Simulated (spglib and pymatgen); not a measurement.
# LiTb(CuP)₂ in P-3m1

Space group P-3m1 (No. 164); a = b = 3.9641 Å, c = 6.6010 Å, α = β = 90.00°, γ = 120.00°

```json
[
 {"atom": "Li", "site": "1b", "symmetry": "-3m.", "x": "0.0000", "y": "0.0000", "z": "0.5000"},
 {"atom": "Tb", "site": "1a", "symmetry": "-3m.", "x": "0.0000", "y": "0.0000", "z": "0.0000"},
 {"atom": "Cu", "site": "2d", "symmetry": "3m.", "x": "0.6667", "y": "0.3333", "z": "0.3319"},
 {"atom": "P", "site": "2d", "symmetry": "3m.", "x": "0.3333", "y": "0.6667", "z": "0.2641"}
]
```

Task: List all atoms of the conventional cell.

Result: 6 atoms, in fractional coordinates:

```tsv
atom	x	y	z
Li	0.0000	0.0000	0.5000
Tb	0.0000	0.0000	0.0000
Cu	0.3333	0.6667	0.6681
Cu	0.6667	0.3333	0.3319
P	0.3333	0.6667	0.2641
P	0.6667	0.3333	0.7359
```

The structure is the DFT-relaxed one (GGA, GGA+U or r2SCAN) of Materials Project entry mp-8220. (spglib and pymatgen; tolerance 0.01 Å.)
